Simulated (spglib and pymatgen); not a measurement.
An unreduced description of a crystal follows.

```yaml
crystal:
  lattice:
    - [5.61283, -9.27405, 7.50792]
    - [-7.70498, 3.63272, 12.67132]
    - [-2.38039, -5.54526, 7.72162]
  atoms:
    - { symbol: Ga, position: [0.89275, 0.62192, 0.45729] }
    - { symbol: Ga, position: [0.01085, 0.35312, 0.43249] }
    - { symbol: Ga, position: [0.35735, 0.62192, 0.64169] }
    - { symbol: Ga, position: [0.35735, 0.62192, 0.99269] }
    - { symbol: Ga, position: [0.64745, 0.14432, 0.81509] }
    - { symbol: Ga, position: [0.89275, 0.62192, 0.10629] }
    - { symbol: Ga, position: [0.96665, 0.46352, 0.67669] }
    - { symbol: Ga, position: [0.46205, 0.45892, 0.54529] }
    - { symbol: Ga, position: [0.80705, 0.80392, 0.93549] }
    - { symbol: Ga, position: [0.15205, 0.14892, 0.66529] }
    - { symbol: Ga, position: [0.72135, 0.98592, 0.41369] }
    - { symbol: Ga, position: [0.43905, 0.93592, 0.92149] }
    - { symbol: Ga, position: [0.72135, 0.98592, 0.76469] }
    - { symbol: Ga, position: [0.17505, 0.67192, 0.94949] }
    - { symbol: Ga, position: [0.25675, 0.98592, 0.22929] }
    - { symbol: Ga, position: [0.60325, 0.25472, 0.43849] }
    - { symbol: Ga, position: [0.46205, 0.45892, 0.20569] }
    - { symbol: Ga, position: [0.96665, 0.46352, 0.05589] }
    - { symbol: Ga, position: [0.91245, 0.25472, 0.12929] }
    - { symbol: Ga, position: [0.64745, 0.14432, 0.19429] }
    - { symbol: Ga, position: [0.80705, 0.80392, 0.43549] }
    - { symbol: Ga, position: [0.25675, 0.98592, 0.87829] }
    - { symbol: Ga, position: [0.15205, 0.14892, 0.32569] }
    - { symbol: Ga, position: [0.70165, 0.35312, 0.74169] }
    - { symbol: La, position: [0.39635, 0.64292, 0.25719] }
    - { symbol: La, position: [0.12895, 0.12582, 0.04169] }
    - { symbol: La, position: [0.89575, 0.64292, 0.75779] }
    - { symbol: La, position: [0.21775, 0.96492, 0.61379] }
    - { symbol: La, position: [0.71835, 0.96492, 0.11319] }
    - { symbol: La, position: [0.48515, 0.48202, 0.82929] }
    - { symbol: Os, position: [0.55095, 0.30392, 0.69159] }
    - { symbol: Os, position: [0.55095, 0.30392, 0.19159] }
    - { symbol: Os, position: [0.06315, 0.30392, 0.17939] }
    - { symbol: Os, position: [0.30705, 0.80392, 0.43549] }
    - { symbol: Os, position: [0.30705, 0.80392, 0.93549] }
    - { symbol: Os, position: [0.06315, 0.30392, 0.67939] }
```

Reduce this cell to its standard setting and name the space group.

Orthorhombic, point group mmm, Pearson symbol oP36; the primitive cell holds 36 atoms. Sites, in one of the equivalent choices of origin:

Space group Pmma (No. 51); a = 9.800 Å, b = 8.823 Å, c = 7.697 Å, α = 90.00°, β = 90.00°, γ = 90.00°

| atom | site | symmetry | x | y | z |
|---|---|---|---|---|---|
| La | 2f | mm2 | 0.2500 | 0.5000 | 0.6781 |
| La | 4k | m.. | 0.2500 | 0.2503 | 0.1610 |
| Ga | 8l | 1 | 0.5745 | 0.2323 | 0.1820 |
| Ga | 2e | mm2 | 0.7500 | 0.0000 | 0.1320 |
| Ga | 4i | .m. | 0.0604 | 0.0000 | 0.3404 |
| Ga | 4k | m.. | 0.2500 | 0.1546 | 0.5492 |
| Ga | 4j | .m. | 0.0802 | 0.5000 | 0.3450 |
| Ga | 2b | .2/m. | 0.0000 | 0.5000 | 0.0000 |
| Os | 4h | .2. | 0.5000 | 0.2561 | 0.5000 |
| Os | 2a | .2/m. | 0.0000 | 0.0000 | 0.0000 |

Coordinates from mp-1211555 of the Materials Project (computed, not measured). Worked out with spglib and pymatgen to 0.01 Å.
